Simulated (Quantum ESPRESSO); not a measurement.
Quantum ESPRESSO run on Li₂S (P1, 3 atoms in the cell): self-consistent single point.

Level of theory: LDA (PZ), GBRV 1.5 ultrasoft (LDA) pseudopotentials (plane waves; Quantum ESPRESSO 7.5).

```
CELL_PARAMETERS angstrom
      0.00000     2.86000     2.86000
      2.86000     0.00000     2.86000
      2.86000     2.86000     0.00000
ATOMIC_POSITIONS crystal
  Li 0.24969 0.21607 0.25865
  Li 0.73156 0.75944 0.72872
  S  0.01875 0.02449 0.01263
```

Reference input (self-consistent single point, DFT, PBE, plane waves, SSSP 1.1.2 efficiency (PBE) pseudopotentials): ecutwfc = 40 Ry; ecutrho = 320 Ry; occupations = smearing; smearing = fermi-dirac; degauss = 0.00147 Ry; potentials = {Li: li_pbe_v1.4.uspp.F.UPF, S: s_pbe_v1.4.uspp.F.UPF}; K_POINTS = automatic 5 5 5 0 0 0; conv_thr = 1e-08 Ry. This run's input differs from it in these lines:

```diff
@@ -13,3 +13,3 @@
    ecutwfc = 40
-   ecutrho = 320
+   ecutrho = 200
    occupations = 'smearing'
@@ -22,4 +22,4 @@
 ATOMIC_SPECIES
-Li     6.9400  li_pbe_v1.4.uspp.F.UPF
-S     32.0600  s_pbe_v1.4.uspp.F.UPF
+Li     6.9400  li_lda_v1.4.uspp.F.UPF
+S     32.0600  s_lda_v1.4.uspp.F.UPF
 ATOMIC_POSITIONS {crystal}
```

The program printed (abridged):

```
     Self-consistent Calculation

     iteration #  1     ecut=    40.00 Ry     beta= 0.70

     Threshold (ethr) on eigenvalues was too large:
     Diagonalizing with lowered threshold

     total energy              =     -52.97250343 Ry
     estimated scf accuracy    <       0.08261020 Ry

     iteration #  2     ecut=    40.00 Ry     beta= 0.70

     total energy              =     -52.97526757 Ry
     estimated scf accuracy    <       0.00500693 Ry

     iteration #  3     ecut=    40.00 Ry     beta= 0.70

     total energy              =     -52.97730032 Ry
     estimated scf accuracy    <       0.00018677 Ry

     iteration #  4     ecut=    40.00 Ry     beta= 0.70

     total energy              =     -52.97740860 Ry
     estimated scf accuracy    <       0.00002567 Ry

     iteration #  5     ecut=    40.00 Ry     beta= 0.70

     total energy              =     -52.97741661 Ry
     estimated scf accuracy    <       0.00000488 Ry

     iteration #  6     ecut=    40.00 Ry     beta= 0.70
     End of self-consistent calculation

     the Fermi energy is     3.7594 ev

!    total energy              =     -52.97741781 Ry
     estimated scf accuracy    <          6.7E-09 Ry
     smearing contrib. (-TS)   =       0.00000000 Ry
     internal energy E=F+TS    =     -52.97741781 Ry

     convergence has been achieved in   6 iterations

     Forces acting on atoms (cartesian axes, Ry/au):

     atom    1 type  1   force =     0.01867244    0.01097928    0.02142827
     atom    2 type  1   force =     0.00259772    0.01434428    0.00259167
     atom    3 type  2   force =    -0.02127016   -0.02532356   -0.02401994

     Total force =     0.053087     Total SCF correction =     0.000084

          total   stress  (Ry/bohr**3)                   (kbar)     P=      -16.30
  -0.00011628   0.00008048   0.00005931          -17.11       11.84        8.73
   0.00008048  -0.00009242   0.00008340           11.84      -13.60       12.27
   0.00005931   0.00008340  -0.00012376            8.73       12.27      -18.21

   JOB DONE.
```

The run converged in 6 iterations. Against the reference run the pressure goes from 1.27 to -1.63 GPa, the largest force goes from 1.107 to 1.051 eV/Å and the gap on the mesh goes from 3.575 to 3.352 eV.

The starting cell has typed, rounded lattice constants, without a prior relaxation at this level. Its atoms were displaced at random from the sites of space group no. 225. Forces in this geometry exceed 1 eV/Å.
